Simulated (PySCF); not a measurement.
A series of substituents X on one scaffold: SiH2(OH)-X. Gas-phase values, no solvent. One relaxed conformer stands for each flexible species; it need not be the lowest. Strings in code marks are SMILES.

The four lowest singlet excitations (Tamm–Dancoff). The numbers are results of PBE-D3(BJ)/def2-TZVP // PBE0-D4/def2-TZVP (PySCF 2.14.0), not measurements. Excitations are Tamm–Dancoff values on a coarser integration grid. The basis has no diffuse functions, so Rydberg states are missing or too high.

| state | energy (eV) | wavelength (nm) | oscillator strength |
|---|---|---|---|
| S1 | 6.84 | 181 | 0.000 |
| S2 | 7.34 | 169 | 0.022 |
| S3 | 7.49 | 165 | 0.018 |
| S4 | 7.62 | 163 | 0.013 |

Say which member gives these states.
A. `O[SiH2]C(F)F` (H–O–Si–C torsion 51°, O–Si–C–F torsion -53°)
B. `O[SiH2]Cl` (H–O–Si–Cl torsion 61°)
C. `O[SiH2]B(O)O`
D. `O[SiH2]S` (H–O–Si–S torsion -52°, O–Si–S–H torsion -65°)

B, `O[SiH2]Cl` (H–O–Si–Cl torsion 61°)
